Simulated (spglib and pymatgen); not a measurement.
Simulated powder pattern, Co Kα, λ = 1.79026 Å (kinematic, ideal powder, no thermal factors, no anomalous dispersion; the 14 strongest lines at most, above 1 %, up to 2θ = 90°):

```json
[
 {"2θ (°)": "24.58", "I/Imax (%)": "5.6"},
 {"2θ (°)": "35.03", "I/Imax (%)": "100"},
 {"2θ (°)": "50.38", "I/Imax (%)": "27"},
 {"2θ (°)": "56.84", "I/Imax (%)": "2.5"},
 {"2θ (°)": "62.84", "I/Imax (%)": "40"},
 {"2θ (°)": "74.02", "I/Imax (%)": "17"},
 {"2θ (°)": "79.36", "I/Imax (%)": "1.2"},
 {"2θ (°)": "84.60", "I/Imax (%)": "19"}
]
```

Problem. Which structure gives this pattern?
(A) Ba2TmNbO6, Fm-3m (No. 225), a = b = c = 8.4976 Å, α = β = γ = 90.00°
(B) Ba2ScReO6, Fm-3m (No. 225), a = b = c = 8.2056 Å, α = β = γ = 90.00°
(C) Ba2TmReO6, Fm-3m (No. 225), a = b = c = 8.4117 Å, α = β = γ = 90.00°
(D) Ba2NaReO6, Fm-3m (No. 225), a = b = c = 8.4213 Å, α = β = γ = 90.00°

Solution. C, Ba2TmReO6, Fm-3m (No. 225), a = b = c = 8.4117 Å, α = β = γ = 90.00°

Other candidates: Ba2ScReO6, DFT-relaxed, Materials Project mp-1206861; Ba2NaReO6, DFT-relaxed, Materials Project mp-6798; Ba2TmNbO6, DFT-relaxed, Materials Project mp-12642.

Structure: Materials Project mp-13934, relaxed with DFT. (spglib and pymatgen; tolerance 0.01 Å.)
